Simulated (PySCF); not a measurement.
Gas-phase reaction: SiH2 + Cl ⇌ SiH2Cl

Energies from PySCF (xtb for GFN2), thermal terms from the rigid-rotor harmonic-oscillator model, ideal gas at 1 bar. † marks an energy on the PBE0/def2-TZVP geometry and frequencies; other levels use their own. CCSD(T) freezes the core. 6-31G* has spherical d functions here. Open shells (unrestricted): Cl (multiplicity 2, electronic degeneracy 6), SiH2Cl (multiplicity 2); the rest are closed-shell singlets. GFN2 has no spin-polarisation term. Spin-orbit splitting is ignored; it lowers the true energy and changes the entropy of Cl. B3LYP is the form with VWN-RPA correlation. SiH2Cl: computed as isolated molecules; such fragments, hydroxides, amides, oligomers or adducts are transient or little studied in the gas. CCSD(T) isn't extrapolated to the basis-set limit; its ΔH°(298 K) is -321.2 kJ in def2-SVP and -348.2 kJ in def2-TZVPP. The harmonic model lacks anharmonicity and excited electronic states, which grow with temperature; levels with a mode under 35 cm⁻¹ are left out.

```tsv
level	ΔE electronic, kJ	ΔH°(298 K), kJ	ΔS°(298 K), J/K	ΔG°(600 K), kJ
B3LYP/6-31G*	-347	-339	-113	-270
B3LYP/def2-TZVP†	-360	-352	-114	-283
BLYP/def2-TZVP†	-352	-345	-114	-276
CCSD(T)/def2-SVP†	-329	-321	-114	-253
CCSD(T)/def2-TZVPP†	-356	-348	-114	-280
GFN2-xTB	-342	-335	-110	-269
PBE/def2-TZVP†	-391	-383	-114	-314
PBE0/def2-QZVP†	-391	-383	-114	-315
PBE0/def2-SVP†	-380	-372	-114	-303
```
ΔH° is lowest at PBE0/def2-QZVP† and highest at CCSD(T)/def2-SVP†. No reference value is set beside these.
